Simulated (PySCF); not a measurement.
C₃H₁₁ClSi₂, SMILES CC[Si@@](C)([SiH3])Cl.

Geometry: PBE-D3(BJ)/def2-SVP. The structure was generated by enumeration; whether it is a known compound was not checked. Other conformers were not sampled.

Method: PBE-D3(BJ)/def2-SVP (PySCF).

Frequencies are harmonic and unscaled.

Computed normal modes with their intensities:
```tsv
mode	ν (cm⁻¹)	IR (km/mol)	moving atoms (share of kinetic energy)
1	69	0.3	C 44 %, H 41 %
2	93	0.7	Si 33 %, C 27 %, H 23 %, Cl 17 %
3	103	0.0	H 97 %
4	107	1.8	Si 27 %, Cl 27 %, C 23 %, H 23 %
5	153	3.3	H 39 %, C 31 %, Cl 16 %, Si 14 %
6	156	0.3	H 91 %
7	172	0.8	H 56 %, C 34 %
8	187	3.4	C 33 %, H 26 %, Cl 22 %, Si 19 %
9	252	0.9	H 70 %, C 21 %
10	283	3.7	C 40 %, Si 38 %, H 21 %
11	419	14.3	Si 39 %, Cl 21 %, H 20 %, C 19 %
12	476	17.0	H 78 %, Si 14 %
13	485	7.9	H 77 %, Si 16 %
14	509	51.1	Si 57 %, Cl 23 %, H 15 %
15	633	20.7	C 44 %, Si 30 %, H 24 %
16	646	5.1	H 69 %, C 26 %
17	725	46.8	Si 38 %, H 31 %, C 31 %
18	762	123.0	H 71 %, C 19 %, Si 10 %
19	779	66.2	H 69 %, C 19 %, Si 12 %
20	836	135.7	H 86 %, Si 12 %
21	901	31.3	H 97 %
22	903	35.9	H 97 %
23	935	8.1	H 84 %, C 14 %
24	953	8.7	H 80 %, C 18 %
25	1022	24.5	C 73 %, H 27 %
26	1200	1.1	H 69 %, C 31 %
27	1208	6.1	H 74 %, C 26 %
28	1212	15.1	H 77 %, C 23 %
29	1341	1.3	H 82 %, C 18 %
30	1371	4.1	H 93 %
31	1376	0.7	H 93 %
32	1382	8.0	H 95 %
33	1425	4.8	H 97 %
34	1427	6.3	H 97 %
35	2139	71.7	H 98 %
36	2158	70.8	H 97 %
37	2166	77.6	H 96 %
38	2964	9.4	H 94 %
39	2968	31.1	H 97 %
40	2974	2.3	H 97 %
41	3019	2.3	H 91 %, C 9 %
42	3051	18.7	H 91 %, C 9 %
43	3061	12.9	H 91 %, C 9 %
44	3074	1.9	H 91 %, C 9 %
45	3086	1.1	H 91 %, C 9 %
```
